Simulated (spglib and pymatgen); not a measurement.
CdGa₄As₄S: a form to analyse

```
CELL_PARAMETERS angstrom
      2.04293     1.17949    16.74205
     -2.04293     1.17949    16.74205
      0.00000    -2.35898    16.74205
ATOMIC_POSITIONS crystal
  Cd 0.99990 0.99990 0.99990
  Ga 0.59867 0.59867 0.59867
  Ga 0.19943 0.19943 0.19943
  Ga 0.80000 0.80000 0.80000
  Ga 0.40087 0.40087 0.40087
  As 0.94800 0.94800 0.94800
  As 0.54907 0.54907 0.54907
  As 0.14963 0.14963 0.14963
  As 0.75020 0.75020 0.75020
  S  0.35457 0.35457 0.35457
```

### Question
Give the reciprocal lattice vectors (with 2π) and the volume of the Brillouin zone.

### Answer
rows in 1/Å:
```
 1.5378   0.8878   0.1251
-1.5378   0.8878   0.1251
 0.0000  -1.7757   0.1251
```

Zone volume 1.025 Å⁻³.

### Question
Reduce the Γ-centred 6×6×6 Monkhorst–Pack mesh by symmetry and time reversal: how many points are left?

### Answer
32 of 216.

Structure: Materials Project mp-1226842, relaxed with DFT. By spglib and pymatgen, symprec 0.01 Å.
